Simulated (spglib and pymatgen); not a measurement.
Space group P4/mbm (No. 127); a = b = 7.6554 Å, c = 3.7989 Å, α = β = γ = 90.00°

| atom | site | symmetry | x | y | z |
|---|---|---|---|---|---|
| Ce | 4h | m.2m | 0.1789 | 0.3211 | 0.5000 |
| In | 2a | 4/m.. | 0.0000 | 0.0000 | 0.0000 |
| Cu | 4g | m.2m | 0.3823 | 0.1177 | 0.0000 |

Task: List all atoms of the conventional cell.

Result: 10 atoms, in fractional coordinates:

| atom | x | y | z |
|---|---|---|---|
| Ce | 0.1789 | 0.3211 | 0.5000 |
| Ce | 0.3211 | 0.8211 | 0.5000 |
| Ce | 0.6789 | 0.1789 | 0.5000 |
| Ce | 0.8211 | 0.6789 | 0.5000 |
| In | 0.0000 | 0.0000 | 0.0000 |
| In | 0.5000 | 0.5000 | 0.0000 |
| Cu | 0.1177 | 0.6177 | 0.0000 |
| Cu | 0.3823 | 0.1177 | 0.0000 |
| Cu | 0.6177 | 0.8823 | 0.0000 |
| Cu | 0.8823 | 0.3823 | 0.0000 |

Structure: Materials Project mp-1206783, relaxed with DFT. (spglib and pymatgen; tolerance 0.01 Å.)
